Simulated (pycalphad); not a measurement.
Freezing of Zn-Al alloys with rising Al

CALPHAD calculation (pycalphad, COST 507 light-alloy database (1999)), 1 atm. These are 1990s assessments: newer ones move some temperatures and phases. Amounts are mole fractions of atoms.

Scheil-Gulliver runs (no diffusion in the solid, steps of 2 K) beside full equilibrium.

```
alloy             liquidus (°C)  Scheil, half solid (°C)  Scheil, 80 % solid (°C)  Scheil, invariant end (°C)  liquid left at that end  equilibrium solidus (°C)
----------------  -------------  -----------------------  -----------------------  --------------------------  -----------------------  ------------------------
Zn-21.6Al (at.%)            428     at the invariant end     at the invariant end                         381                     0.66                       381
Zn-28.8Al (at.%)            455     at the invariant end     at the invariant end                         381                     0.53                       381
Zn-43.2Al (at.%)            498                      420     at the invariant end                         381                     0.36                       412
Zn-86.4Al (at.%)            612                      590                      550                         381                     0.03                       550
```
